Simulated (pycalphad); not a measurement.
Source of the numbers: pycalphad with the COST 507 light-alloy database (1999); pressure 1 atm. These are 1990s assessments: newer ones move some temperatures and phases. Amounts are mole fractions of atoms. Kinetics are ignored, which matters at the lower temperatures.

### Question
Give the equilibrium state of Fe-2.76Ti (at.%) at 577 °C.

### Answer
BCC_A2, fraction 0.940, with 0.92 Ti at.%; LAVES_C14, fraction 0.060, with 31.4 Ti at.%.

### Question
Give the equilibrium state of Fe-2.76Ti (at.%) at 1477 °C.

### Answer
BCC_A2, fraction 0.561, with 1.7 Ti at.%; LIQUID, fraction 0.439, with 4.1 Ti at.%.

Database names, with the compositions (at.%) that they take in these runs: LAVES_C14: Fe 67-71 Ti 29-33. BCC_A2 is bcc.
